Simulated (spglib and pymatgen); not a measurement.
## Tb2Ni2Sn in P4/mbm

Space group P4/mbm (No. 127); a = b = 7.3563 Å, c = 3.6470 Å, α = β = γ = 90.00°

```
atom  site  symmetry       x       y       z
----  ----  --------  ------  ------  ------
Tb      4h      m.2m  0.3240  0.1760  0.5000
Ni      4g      m.2m  0.1185  0.3815  0.0000
Sn      2a     4/m..  0.0000  0.0000  0.0000
```

**Question.** Decompose the zone-centre vibrations into irreducible representations and say which are IR or Raman active.

**Answer.** Point group 4/mmm, 10 atoms in the primitive cell, 30 modes. Γ = 2A1g + 2A2g + 2B1g + 2B2g + 2Eg + A1u + 3A2u + 2B1u + 6Eu. Acoustic: A2u + Eu. IR active: 2A2u + 5Eu. Raman active: 2A1g + 2B1g + 2B2g + 2Eg. Silent: 2A2g + A1u + 2B1u. (Labels as in phonopy's character tables, standard setting.)

**Question.** Can this crystal be polar, piezoelectric or chiral, and how many independent tensor components has it?

**Answer.** 
| Item | Value |
|---|---|
| Point group | 4/mmm |
| Centre of inversion | yes |
| Chiral (Sohncke) group | no |
| Spontaneous polarisation | forbidden |
| Dielectric tensor | 2 independent; non-zero ε11, ε22, ε33 |
| Piezoelectric tensor | all zero |
| Elastic tensor | 6 independent; non-zero C11, C12, C13, C22, C23, C33, C44, C55, C66 |

(Cartesian frame: a along x, b in the xy plane; Voigt indices.)

Coordinates from mp-1078771 of the Materials Project (computed, not measured). (spglib and pymatgen; tolerance 0.01 Å.)
